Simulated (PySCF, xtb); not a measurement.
NiO2, SMILES [O]=[Ni]=[O], multiplicity 1.

GFN2-xTB run with xtb at its own geometry gives an orbital gap of 1.55 eV and a dipole moment of 0.00 D.

Coordinates come from a B3LYP-D3(BJ)/def2-TZVP optimisation. The geometry has at least one imaginary mode, so it is a saddle point at that level. The multiplicity is an assumed one; other spin states were not compared.

### Question
What does r2SCAN/def2-TZVPD in PySCF give? (An estimate is asked for; the answer gives what the named calculation found.)

### Answer
gap 0.80 eV (levels -7.68 and -6.89 eV), dipole 0.00 D.
